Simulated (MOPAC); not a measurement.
Job for MOPAC: PM6 on C3H4O (SMILES C=CC=O), a point of a torsion scan.

```
PM6 1SCF PRECISE CHARGE=0 THREADS=1
C3H4O

C      1.19566392 1     0.05375744 1    -0.08440927 1
C      0.03042622 1    -0.43997946 1     0.31717545 1
C     -1.24653870 1     0.16327406 1    -0.07092784 1
O     -2.33031626 1    -0.23999789 1     0.26206659 1
H      1.24646394 1     0.92586510 1    -0.71736240 1
H      2.13570342 1    -0.38763209 1     0.20046578 1
H     -0.03221208 1    -1.31299759 1     0.95190846 1
H     -1.14028996 1     1.05482799 1    -0.72117387 1
```

Program output:

```
*******************************************************************************
 **                                                                           **
 **                              MOPAC v23.2.5                                **
 **                                                                           **
 *******************************************************************************
 ** MOPAC's Digital Object Identifier: https://doi.org/10.5281/zenodo.6511958 **
 **                                                                           **
 ** Please cite the open-source release paper for use of this MOPAC version:  **
 ** J. E. Moussa and J. J. P. Stewart (2026)                                  **
 ** MOPAC: An open-source semiempirical molecular orbital program             **
 ** J. Open Source Softw., 11(119), 8025, https://doi.org/10.21105/joss.08025 **
 *******************************************************************************

                              PM6 CALCULATION RESULTS

 *******************************************************************************
 *  PM6        - The PM6 Hamiltonian to be used
 *
 *
 *
 *                 CHARGE ON SYSTEM = 0
 *
 *
 *
 *  PRECISE    - TIGHTER CRITERIA TO BE USED
 *  1SCF       - DO 1 SCF AND THEN STOP
 *  THREADS=1  - MULTI-THREADING NOT USED
 *  T=         - A TIME OF 172800.0 SECONDS REQUESTED
 *  DUMP=N     - RESTART FILE WRITTEN EVERY 7200.0 SECONDS REQUESTED
 *******************************************************************************
PM6 1SCF PRECISE CHARGE=0 THREADS=1
 C3H4O

   ATOM   CHEMICAL          X               Y               Z
  NUMBER   SYMBOL      (ANGSTROMS)     (ANGSTROMS)     (ANGSTROMS)

     1       C          1.19566392  *   0.05375744  *  -0.08440927  *
     2       C          0.03042622  *  -0.43997946  *   0.31717545  *
     3       C         -1.24653870  *   0.16327406  *  -0.07092784  *
     4       O         -2.33031626  *  -0.23999789  *   0.26206659  *
     5       H          1.24646394  *   0.92586510  *  -0.71736240  *
     6       H          2.13570342  *  -0.38763209  *   0.20046578  *
     7       H         -0.03221208  *  -1.31299759  *   0.95190846  *
     8       H         -1.14028996  *   1.05482799  *  -0.72117387  *



          CARTESIAN COORDINATES

    NO.       ATOM           X           Y           Z

     1         C          1.1957      0.0538     -0.0844
     2         C          0.0304     -0.4400      0.3172
     3         C         -1.2465      0.1633     -0.0709
     4         O         -2.3303     -0.2400      0.2621
     5         H          1.2465      0.9259     -0.7174
     6         H          2.1357     -0.3876      0.2005
     7         H         -0.0322     -1.3130      0.9519
     8         H         -1.1403      1.0548     -0.7212

 General Reference for PM6:
 "Optimization of Parameters for Semiempirical Methods V: Modification of NDDO Approximations
 and Application to 70 Elements", J. J. P. Stewart, J. Mol. Mod., 13, 1173-1213 (2007)
 URL: https://link.springer.com/article/10.1007/s00894-007-0233-4

           Empirical Formula: C3 H4 O  =     8 atoms



      MOLECULAR POINT GROUP   :   Cs


      RHF CALCULATION, NO. OF DOUBLY OCCUPIED LEVELS = 11


 -------------------------------------------------------------------------------
 PM6 1SCF PRECISE CHARGE=0 THREADS=1
 C3H4O



     1SCF WAS SPECIFIED, SO BFGS WAS NOT USED
     SCF FIELD WAS ACHIEVED


                              PM6 CALCULATION
                                                       MOPAC v23.2.5 Linux




          FINAL HEAT OF FORMATION =        -10.91485 KCAL/MOL =     -45.66775 KJ/MOL


          COSMO AREA              =         96.54 SQUARE ANGSTROMS
          COSMO VOLUME            =         79.20 CUBIC ANGSTROMS

          IONIZATION POTENTIAL    =         10.218374 EV
          HOMO LUMO ENERGIES (EV) =        -10.218 -0.600
          NO. OF FILLED LEVELS    =         11
          MOLECULAR WEIGHT        =         56.0640         POINT GROUP:  Cs

          MOLECULAR DIMENSIONS (Angstroms)

            Atom       Atom       Distance
            H     6    O     4     4.46888
            H     8    H     7     2.87788
            C     1    H     6     0.00054


          SCF CALCULATIONS        =          1





   ATOM   CHEMICAL          X               Y               Z
  NUMBER   SYMBOL      (ANGSTROMS)     (ANGSTROMS)     (ANGSTROMS)

     1       C          1.19566392  *   0.05375744  *  -0.08440927  *
     2       C          0.03042622  *  -0.43997946  *   0.31717545  *
     3       C         -1.24653870  *   0.16327406  *  -0.07092784  *
     4       O         -2.33031626  *  -0.23999789  *   0.26206659  *
     5       H          1.24646394  *   0.92586510  *  -0.71736240  *
     6       H          2.13570342  *  -0.38763209  *   0.20046578  *
     7       H         -0.03221208  *  -1.31299759  *   0.95190846  *
     8       H         -1.14028996  *   1.05482799  *  -0.72117387  *

                             CARTESIAN COORDINATES

   1    C        1.195663920     0.053757440    -0.084409270
   2    C        0.030426220    -0.439979460     0.317175450
   3    C       -1.246538700     0.163274060    -0.070927840
   4    O       -2.330316260    -0.239997890     0.262066590
   5    H        1.246463940     0.925865100    -0.717362400
   6    H        2.135703420    -0.387632090     0.200465780
   7    H       -0.032212080    -1.312997590     0.951908460
   8    H       -1.140289960     1.054827990    -0.721173870


           Empirical Formula: C3 H4 O  =     8 atoms



      MOLECULAR POINT GROUP   :   Cs


                  EIGENVALUES
 -32.05440 -28.45484 -23.39197 -20.53497 -16.58361 -16.50871 -14.99392 -14.26754
 -13.45754 -11.38458 -10.21837  -0.60003   1.27700   3.33648   4.34885   4.45889
   5.05821   5.24528   5.51201   5.88620


              NET ATOMIC CHARGES AND DIPOLE CONTRIBUTIONS

  ATOM NO.   TYPE          CHARGE      No. of ELECS.   s-Pop       p-Pop
    1          C          -0.203113        4.2031     1.12453     3.07858
    2          C          -0.320197        4.3202     1.12847     3.19173
    3          C           0.397157        3.6028     1.11920     2.48365
    4          O          -0.445055        6.4451     1.84878     4.59627
    5          H           0.146112        0.8539     0.85389
    6          H           0.154626        0.8454     0.84537
    7          H           0.181741        0.8183     0.81826
    8          H           0.088728        0.9113     0.91127
 DIPOLE           X         Y         Z       TOTAL
 POINT-CHG.     3.337     1.114    -0.932     3.640
 HYBRID        -0.035    -0.124     0.092     0.159
 SUM            3.302     0.990    -0.840     3.548


          ATOMIC ORBITAL ELECTRON POPULATIONS

     Atom    s        px        py        pz
    1  C   1.12453   1.05701   1.04277   0.97880
    2  C   1.12847   1.02069   1.09880   1.07223
    3  C   1.11920   0.85284   0.86637   0.76444
    4  O   1.84878   1.40085   1.66904   1.52638
    5  H   0.85389
    6  H   0.84537
    7  H   0.81826
    8  H   0.91127

 **********************
 *                    *
 * JOB ENDED NORMALLY *
 *                    *
 **********************




 == MOPAC DONE ==
```

The run finished.

Cost: very roughly 0.020 core-seconds.
